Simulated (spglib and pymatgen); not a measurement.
Space group Pnma (No. 62); a = 11.393 Å, b = 6.428 Å, c = 5.301 Å, α = β = γ = 90.00°

```
atom  site  symmetry       x       y       z
----  ----  --------  ------  ------  ------
Na      4b        -1  0.0000  0.0000  0.5000
Tm      4c       .m.  0.2769  0.2500  0.4938
Ge      4c       .m.  0.0986  0.2500  0.0513
O       4c       .m.  0.4538  0.2500  0.3313
O       8d         1  0.1764  0.0407  0.2074
O       4c       .m.  0.1124  0.2500  0.7234
```

Primitive lattice vectors (Å):
```
11.3927   0.0000   0.0000
 0.0000   6.4275   0.0000
 0.0000   0.0000   5.3014
```

Problem. Give the reciprocal lattice vectors (with 2π) and the volume of the Brillouin zone.

Solution. rows in 1/Å:
```
0.5515  0.0000  0.0000
0.0000  0.9775  0.0000
0.0000  0.0000  1.1852
```

Zone volume 0.6390 Å⁻³.

Problem. Reduce the Γ-centred 2×4×4 Monkhorst–Pack mesh by symmetry and time reversal: how many points are left?

Solution. 18 of 32.

Coordinates from mp-18629 of the Materials Project (computed, not measured). Worked out with spglib and pymatgen to 0.01 Å.
